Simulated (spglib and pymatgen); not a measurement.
## HoFeCo in Imma

Space group Imma (No. 74); a = 5.1867 Å, b = 5.2162 Å, c = 6.9693 Å, α = β = γ = 90.00°

| atom | site | symmetry | x | y | z |
|---|---|---|---|---|---|
| Ho | 4e | mm2 | 0.0000 | 0.7500 | 0.1294 |
| Fe | 4c | .2/m. | 0.2500 | 0.2500 | 0.2500 |
| Co | 4b | 2/m.. | 0.0000 | 0.0000 | 0.5000 |

Q: Generate every atomic position in the conventional cell.

A: 12 atoms, in fractional coordinates:

```csv
atom,x,y,z
Ho,0.0000,0.2500,0.8706
Ho,0.0000,0.7500,0.1294
Ho,0.5000,0.2500,0.6294
Ho,0.5000,0.7500,0.3706
Fe,0.2500,0.2500,0.2500
Fe,0.2500,0.7500,0.7500
Fe,0.7500,0.2500,0.2500
Fe,0.7500,0.7500,0.7500
Co,0.0000,0.0000,0.5000
Co,0.0000,0.5000,0.5000
Co,0.5000,0.0000,0.0000
Co,0.5000,0.5000,0.0000
```

Structure: Materials Project mp-1223978, relaxed with DFT. By spglib and pymatgen, symprec 0.01 Å.
